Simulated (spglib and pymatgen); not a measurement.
Space group P6₃/mmc (No. 194); a = b = 8.224 Å, c = 8.184 Å, α = β = 90.00°, γ = 120.00°

| atom | site | symmetry | x | y | z |
|---|---|---|---|---|---|
| Ce | 2b | -6m2 | 0.0000 | 0.0000 | 0.2500 |
| Ce | 6h | mm2 | 0.5044 | 0.0089 | 0.2500 |
| Si | 12k | .m. | 0.3310 | 0.1655 | 0.0008 |
| Rh | 4f | 3m. | 0.3333 | 0.6667 | 0.0252 |

In the conventional cell, repeated periodically, the Ce atom at (0.5044, 0.0089, 0.2500) of the first cell is removed; no atom relaxes.

**Question.** What space group results, and how do the sites split?

**Answer.** Orthorhombic, point group mm2 (order 4, from 24), Pearson symbol oS46. Sites in one of the equivalent settings:

Space group Amm2 (No. 38); a = 8.184 Å, b = 8.224 Å, c = 14.244 Å, α = β = γ = 90.00°

```tsv
atom	site	symmetry	x	y	z
Ce	2b	mm2	0.5000	0.5000	0.5000
Ce	2a	mm2	0.0000	0.0000	0.0000
Ce	2b	mm2	0.5000	0.5000	0.9956
Ce	4d	m..	0.0000	0.2566	0.2478
Ce	4e	m..	0.5000	0.2434	0.2522
Si	4c	.m.	0.2492	0.0000	0.8345
Si	4c	.m.	0.2508	0.0000	0.1655
Si	8f	1	0.2508	0.2517	0.4172
Si	8f	1	0.2492	0.2483	0.0828
Rh	4c	.m.	0.2752	0.0000	0.6667
Rh	4c	.m.	0.2248	0.0000	0.3333
```

Structure: Materials Project mp-1191035, relaxed with DFT. Analysis: spglib and pymatgen, 0.01 Å.
